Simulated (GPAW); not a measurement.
# 1 ML Cr on Nb(001), 3 substrate layers: cost and accuracy of all numerical settings together, part 2 of 2

Wanted: the cheapest choice of all numerical settings together that holds the magnetic results of 1 ML Cr on Nb(001), 3 substrate layers.

GPAW 26.7.0; LDA; plane waves with GPAW's PAW setups, scalar-relativistic.

So far, largest spin moment in the augmentation sphere (μB): step 2 (rung 1 (280 eV, mesh 4×4×1), start ferro +) 2.46; step 3 (rung 1 (280 eV, mesh 4×2×1), start antiferro q=(0,1/2,0) +-) 2.46; step 4 (rung 2 (380 eV, mesh 6×6×1), start ferro +) 2.56; step 5 (rung 2 (380 eV, mesh 6×3×1), start antiferro q=(0,1/2,0) +-) 2.61.

**6. Rung 3 (500 eV, mesh 8×8×1), start ferro +**

order1.py

```python
import json
import numpy as np
from ase import Atoms
from ase.parallel import paropen, parprint
from gpaw import GPAW

atoms = Atoms(['Nb', 'Nb', 'Nb', 'Cr'],
    cell=[[3.3279, 0.0, 0.0],
         [0.0, 3.3279, 0.0],
         [0.0, 0.0, 18.694102]],
    scaled_positions=[[0.0, 0.0, 0.37445],
         [0.5, 0.5, 0.463459],
         [0.0, 0.0, 0.552468],
         [0.5, 0.5, 0.62555]],
    pbc=True,
    magmoms=[0.0, 0.0, 0.0, 2.5])
atoms.calc = GPAW(mode={'name': 'pw', 'ecut': 500},
    xc='LDA',
    kpts={'size': (8, 8, 1), 'gamma': True},
    occupations={'name': 'fermi-dirac', 'width': 0.1},
    convergence={'density': 1e-05, 'energy': 1e-05},
    maxiter=200,
    symmetry={'tolerance': 1e-4},
    txt='order1.txt')
e = atoms.get_potential_energy(force_consistent=True)
res = {'free_energy': e, 'energy_sigma0': atoms.get_potential_energy(), 'fermi_energy': atoms.calc.get_fermi_level()}
res['moments'] = atoms.get_magnetic_moments().tolist()
res['total'] = atoms.get_magnetic_moment()
parprint('site moments (muB):', np.round(res['moments'], 3))
parprint(f"total moment: {res['total']:.3f} muB")
parprint(f'free energy: {e:.6f} eV')
atoms.calc.write('order1.gpw')
with paropen('results.json', 'w') as f:
    json.dump(res, f)
```

On the command line:

```bash
$ OMP_NUM_THREADS=1 mpirun -n 4 gpaw python order1.py > order1.log
```

Log:

```text
site moments (muB): [ 0.26   0.025 -0.335  2.613]
total moment: 3.072 muB
free energy: -39.954493 eV

--- order1.txt ---
Input parameters:
  mode=PW(ecut=500),
  convergence={'density': 1e-05, 'energy': 1e-05},
  kpts=MonkhorstPack(size=(8, 8, 1), gamma=True),
  maxiter=200,
  occupations=Occupations(name='fermi-dirac', width=0.1),
  symmetry=Symmetry(tolerance=0.0001),
  xc=XC(name='LDA')

[...]
|         16 |        -1.421 |     1.000 |        -0.834 |     1.000 |
[...]
|         25 |         1.164 |     0.178 |         2.044 |     0.000 |
|         26 |         1.802 |     0.000 |         2.378 |     0.000 |
|         27 |         2.044 |     0.000 |         2.623 |     0.000 |
|        ... |               |           |               |           |
|         32 |         4.526 |     0.000 |         4.488 |     0.000 |

No gap
No difference between direct/indirect transitions

[key lines of the parts left out:]
Free energy:     -39.954493
Converged in 28 steps
dipole moment: (-24.402386, -24.402386, -0.008169)  # |e|*Ang
Fermi level: 1.011
```

It took 49 s on 4 MPI ranks of Intel Xeon Platinum 8488C (Sapphire Rapids), shared host; peak memory 1 GiB.

This step gave:

- magnetization: 3.072 μB
- final state: ferromagnetic
- largest moment: 2.613 μB

The largest moment moves by +0.05 μB from rung 2, at 2.4 times its CPU time.

**7. Rung 3 (500 eV, mesh 8×4×1), start antiferro q=(0,1/2,0) +-**

order2.py

```python
import json
import numpy as np
from ase import Atoms
from ase.parallel import paropen, parprint
from gpaw import GPAW

atoms = Atoms(['Nb', 'Nb', 'Nb', 'Nb', 'Nb', 'Nb', 'Cr', 'Cr'],
    cell=[[3.3279, 0.0, 0.0],
         [0.0, 6.6558, 0.0],
         [0.0, 0.0, 18.694102]],
    scaled_positions=[[0.0, 0.0, 0.37445],
         [0.0, 0.5, 0.37445],
         [0.5, 0.25, 0.463459],
         [0.5, 0.75, 0.463459],
         [0.0, 0.0, 0.552468],
         [0.0, 0.5, 0.552468],
         [0.5, 0.25, 0.62555],
         [0.5, 0.75, 0.62555]],
    pbc=True,
    magmoms=[0.0, 0.0, 0.0, 0.0, 0.0, 0.0, 2.5, -2.5])
atoms.calc = GPAW(mode={'name': 'pw', 'ecut': 500},
    xc='LDA',
    kpts={'size': (8, 4, 1), 'gamma': True},
    occupations={'name': 'fermi-dirac', 'width': 0.1},
    convergence={'density': 1e-05, 'energy': 1e-05},
    maxiter=200,
    symmetry={'tolerance': 1e-4},
    txt='order2.txt')
e = atoms.get_potential_energy(force_consistent=True)
res = {'free_energy': e, 'energy_sigma0': atoms.get_potential_energy(), 'fermi_energy': atoms.calc.get_fermi_level()}
res['moments'] = atoms.get_magnetic_moments().tolist()
res['total'] = atoms.get_magnetic_moment()
parprint('site moments (muB):', np.round(res['moments'], 3))
parprint(f"total moment: {res['total']:.3f} muB")
parprint(f'free energy: {e:.6f} eV')
atoms.calc.write('order2.gpw')
with paropen('results.json', 'w') as f:
    json.dump(res, f)
```

On the command line:

```bash
$ OMP_NUM_THREADS=1 mpirun -n 4 gpaw python order2.py > order2.log
```

Log:

```text
site moments (muB): [-0.     0.    -0.042  0.042  0.     0.     2.669 -2.669]
total moment: 0.000 muB
free energy: -79.804019 eV

--- order2.txt ---
Input parameters:
  mode=PW(ecut=500),
  convergence={'density': 1e-05, 'energy': 1e-05},
  kpts=MonkhorstPack(size=(8, 4, 1), gamma=True),
  maxiter=200,
  occupations=Occupations(name='fermi-dirac', width=0.1),
  symmetry=Symmetry(tolerance=0.0001),
  xc=XC(name='LDA')

[...]
|         38 |         0.189 |     1.000 |         0.189 |     1.000 |
[...]
|         48 |         1.422 |     0.013 |         1.422 |     0.013 |
|         49 |         1.517 |     0.005 |         1.517 |     0.005 |
|         50 |         2.004 |     0.000 |         2.004 |     0.000 |
|        ... |               |           |               |           |
|         57 |         3.276 |     0.000 |         3.276 |     0.000 |

No gap
No difference between direct/indirect transitions

[key lines of the parts left out:]
Free energy:     -79.804019
Converged in 38 steps
dipole moment: (-48.806576, -48.806540, -0.037211)  # |e|*Ang
Fermi level: 0.992
```

The job ended after 3.9 min (4 MPI ranks; peak memory 1.7 GiB).

Numbers from this step:

```
magnetization  : 0 μB
final state    : antiferromagnetic
largest moment : 2.669 μB
```

This start lies +52.5 meV a seeded atom from the first, a change of +2.9 meV since rung 2; its largest moment is 2.67 μB.

**8. Rung 4 (700 eV, mesh 10×10×1), start ferro +**

order1.py is the script of step 6 with these lines changed:

```diff
@@ -16,6 +16,6 @@
     magmoms=[0.0, 0.0, 0.0, 2.5])
-atoms.calc = GPAW(mode={'name': 'pw', 'ecut': 500},
+atoms.calc = GPAW(mode={'name': 'pw', 'ecut': 700},
     xc='LDA',
-    kpts={'size': (8, 8, 1), 'gamma': True},
-    occupations={'name': 'fermi-dirac', 'width': 0.1},
+    kpts={'size': (10, 10, 1), 'gamma': True},
+    occupations={'name': 'fermi-dirac', 'width': 0.05},
     convergence={'density': 1e-05, 'energy': 1e-05},
```

On the command line:

```bash
$ OMP_NUM_THREADS=1 mpirun -n 4 gpaw python order1.py > order1.log
```

Log:

```text
site moments (muB): [ 0.277  0.027 -0.346  2.62 ]
total moment: 3.091 muB
free energy: -39.926047 eV

--- order1.txt ---
Input parameters:
  mode=PW(ecut=700),
  convergence={'density': 1e-05, 'energy': 1e-05},
  kpts=MonkhorstPack(size=(10, 10, 1), gamma=True),
  maxiter=200,
  occupations=Occupations(name='fermi-dirac', width=0.05),
  symmetry=Symmetry(tolerance=0.0001),
  xc=XC(name='LDA')

[...]
|         16 |        -1.411 |     1.000 |        -0.828 |     1.000 |
[...]
|         26 |         1.802 |     0.000 |         2.391 |     0.000 |
|         27 |         2.047 |     0.000 |         2.638 |     0.000 |
|         28 |         2.047 |     0.000 |         2.638 |     0.000 |
|        ... |               |           |               |           |
|         32 |         4.522 |     0.000 |         4.495 |     0.000 |

No gap
No difference between direct/indirect transitions

[key lines of the parts left out:]
Free energy:     -39.926047
Converged in 28 steps
dipole moment: (-24.403192, -24.403192, -0.005127)  # |e|*Ang
Fermi level: 1.016
```

The job ended after 1.7 min (4 MPI ranks; peak memory 1.4 GiB).

Numbers from this step:

- magnetization: 3.091 μB
- final state: ferromagnetic
- largest moment: 2.620 μB

The largest moment moves by +0.01 μB from rung 3, at 2.1 times its CPU time.

**9. Rung 4 (700 eV, mesh 10×5×1), start antiferro q=(0,1/2,0) +-**

order2.py is the script of step 7 with these lines changed:

```diff
@@ -20,6 +20,6 @@
     magmoms=[0.0, 0.0, 0.0, 0.0, 0.0, 0.0, 2.5, -2.5])
-atoms.calc = GPAW(mode={'name': 'pw', 'ecut': 500},
+atoms.calc = GPAW(mode={'name': 'pw', 'ecut': 700},
     xc='LDA',
-    kpts={'size': (8, 4, 1), 'gamma': True},
-    occupations={'name': 'fermi-dirac', 'width': 0.1},
+    kpts={'size': (10, 5, 1), 'gamma': True},
+    occupations={'name': 'fermi-dirac', 'width': 0.05},
     convergence={'density': 1e-05, 'energy': 1e-05},
```

On the command line:

```bash
$ OMP_NUM_THREADS=1 mpirun -n 4 gpaw python order2.py > order2.log
```

Log:

```text
site moments (muB): [ 0.     0.    -0.045  0.045  0.     0.     2.705 -2.705]
total moment: 0.000 muB
free energy: -79.730854 eV

--- order2.txt ---
Input parameters:
  mode=PW(ecut=700),
  convergence={'density': 1e-05, 'energy': 1e-05},
  kpts=MonkhorstPack(size=(10, 5, 1), gamma=True),
  maxiter=200,
  occupations=Occupations(name='fermi-dirac', width=0.05),
  symmetry=Symmetry(tolerance=0.0001),
  xc=XC(name='LDA')
[...]
|         38 |         0.182 |     1.000 |         0.182 |     1.000 |
[...]
|         48 |         1.419 |     0.000 |         1.419 |     0.000 |
|         49 |         1.519 |     0.000 |         1.519 |     0.000 |
|         50 |         2.002 |     0.000 |         2.002 |     0.000 |
|        ... |               |           |               |           |
|         57 |         3.281 |     0.000 |         3.281 |     0.000 |

No gap
No difference between direct/indirect transitions

[key lines of the parts left out:]
Free energy:     -79.730854
Converged in 37 steps
dipole moment: (-48.808508, -48.808456, -0.025205)  # |e|*Ang
Fermi level: 1.014
```

Elapsed: 7 min, on 4 MPI ranks; peak memory 2.5 GiB; 28 min of CPU time.

Numbers from this step:

```
magnetization  : 0 μB
final state    : antiferromagnetic
largest moment : 2.705 μB
```

This start lies +60.6 meV a seeded atom from the first, a change of +8.1 meV since rung 3; its largest moment is 2.71 μB.

**10. Side by side**

Ladder, by row:

```
rung  cutoff (eV)     mesh  smearing (eV)  state from the first start  state from the second start  second less first (meV a seeded atom)  moment, first (μB)  moment, second (μB)  CPU time (s)
   1          280    4x4x1            0.2               ferromagnetic            antiferromagnetic                                  52.88               2.457                2.459         218.2
   2          380    6x6x1           0.15               ferromagnetic            antiferromagnetic                                  49.55               2.561                 2.61         398.5
   3          500    8x8x1            0.1               ferromagnetic            antiferromagnetic                                  52.48               2.613                2.669          1143
   4          700  10x10x1           0.05               ferromagnetic            antiferromagnetic                                  60.62                2.62                2.705          2103
```

**11. Results**

```
range of the moment in the table, first start : 2.46 to 2.62 μB
range of CPU time                             : 3.6 min to 35 min
range of the energy difference                : 49.6 to 60.6 meV a seeded atom
```

In words: Only the last rung can serve as the reference, and the rung before it is still 8.1 meV away, so convergence is not shown. The first start ends lower on every rung of the table; whether functional and cell give the true order is another question. The largest step comes last, so convergence is not shown.

[Logs and program files are shortened in this print: banners, set-up blocks, solver, clock and traceback lines can be left out without a mark of their own.]

[Logs are printed without paths, hosts, clocks, repeated set-up lines and the standing remarks that a program may print on its own settings, such as how far it seeks lower states.]

[Hosts, paths, dates, database ids (printed as entryN), source tags and the programs' standing remarks are cut or masked in the printed files.]

[Where a cell is said to come from a database of computed structures, the database is the Materials Project.]
